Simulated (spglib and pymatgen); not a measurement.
Space group I4/mmm (No. 139); a = 3.9051 Å, b = 3.9051 Å, c = 10.0000 Å, α = 90.00°, β = 90.00°, γ = 90.00°

```tsv
atom	site	symmetry	x	y	z
Er	2a	4/mmm	0.0000	0.0000	0.0000
Co	4d	-4m2	0.0000	0.5000	0.2500
Ge	4e	4mm	0.0000	0.0000	0.3726
```

### Question
List all atoms of the conventional cell.

### Answer
10 atoms, in fractional coordinates:

| atom | x | y | z |
|---|---|---|---|
| Er | 0.0000 | 0.0000 | 0.0000 |
| Er | 0.5000 | 0.5000 | 0.5000 |
| Co | 0.0000 | 0.5000 | 0.2500 |
| Co | 0.0000 | 0.5000 | 0.7500 |
| Co | 0.5000 | 0.0000 | 0.2500 |
| Co | 0.5000 | 0.0000 | 0.7500 |
| Ge | 0.0000 | 0.0000 | 0.3726 |
| Ge | 0.0000 | 0.0000 | 0.6274 |
| Ge | 0.5000 | 0.5000 | 0.1274 |
| Ge | 0.5000 | 0.5000 | 0.8726 |

The structure is the DFT-relaxed one (GGA, GGA+U or r2SCAN) of Materials Project entry mp-5497. (spglib and pymatgen; tolerance 0.01 Å.)
